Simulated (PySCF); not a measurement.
Gas-phase reaction: C4H10 (isobutane) + 3 HCHO (formaldehyde) = 3 CO + 4 CH4

Computed with PySCF and rigid-rotor harmonic-oscillator thermochemistry at 1 bar. 'Table' is the NASA 1993 thermochemical table (part measured, part estimated). † marks an energy on the PBE0/def2-TZVP geometry and frequencies; other levels use their own. MP2 freezes the core. 6-31G* has spherical d functions here. All species are closed-shell singlets. MP2 isn't extrapolated to the basis-set limit; its ΔH°(298 K) is -175.6 kJ in def2-SVP and -165.7 kJ in def2-TZVPP. The harmonic model lacks anharmonicity and excited electronic states, which grow with temperature; levels with a mode under 35 cm⁻¹ are left out. Internal rotation in C4H10 (isobutane) is treated as a harmonic vibration of one conformer, which makes the entropy rough.

| level | ΔH°(298 K), kJ | minus table | ΔG°(800 K), kJ |
|---|---|---|---|
| table | -169.3 | - | -480.4 |
| BLYP/def2-TZVP† | -187.3 | -18.0 | -500.9 |
| HF/6-31G* | -286.8 | -117.5 | -604.7 |
| HF/def2-TZVP† | -296.1 | -126.8 | -609.7 |
| M06-2X/def2-TZVP† | -157.9 | 11.4 | -471.5 |
| MP2/def2-TZVPP† | -165.7 | 3.6 | -479.3 |
| PBE/def2-SVP | -45.8 | 123.5 | -359.5 |
| PBE/def2-TZVP† | -90.9 | 78.4 | -404.5 |
| PBE0/def2-TZVP | -93.2 | 76.1 | -406.9 |
| r2SCAN/def2-TZVP† | -112.7 | 56.6 | -426.3 |
| LDA/def2-TZVP† | 53.9 | 223.2 | -259.8 |
| ωB97M-V/def2-TZVP† | -169.2 | 0.1 | -482.9 |
